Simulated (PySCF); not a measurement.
Gas-phase reaction: InH₃ + 3 HI → InI₃ + 6 H

Energies from PySCF, thermal terms from the rigid-rotor harmonic-oscillator model, ideal gas at 1 bar. † marks an energy on the PBE0/def2-TZVP geometry and frequencies; other levels use their own. MP2 and CCSD(T) freeze the core. Open shells (unrestricted): H (multiplicity 2); the rest are closed-shell singlets. B3LYP is the form with VWN-RPA correlation. I, In: scalar-relativistic def2 core potential, no spin-orbit coupling. InH₃: computed as isolated molecules; such fragments, hydroxides, amides, oligomers or adducts are transient or little studied in the gas. MP2 isn't extrapolated to the basis-set limit. CCSD(T) isn't extrapolated to the basis-set limit.

```csv
level,"ΔH°(298 K), kJ"
B3LYP/def2-TZVP†,953
CCSD(T)/def2-TZVPP†,…
HF/def2-TZVP†,614
M06-2X/def2-TZVP†,852
MP2/def2-TZVPP†,…
PBE/def2-SVP,871
PBE/def2-TZVP†,…
PBE0/def2-TZVP,871
ωB97M-V/def2-TZVP†,…
```

### Question
Complete the blanks.

### Answer

- CCSD(T)/def2-TZVPP†, ΔH°(298 K), kJ: 929
- MP2/def2-TZVPP†, ΔH°(298 K), kJ: 819
- PBE/def2-TZVP†, ΔH°(298 K), kJ: 879
- ωB97M-V/def2-TZVP†, ΔH°(298 K), kJ: 924
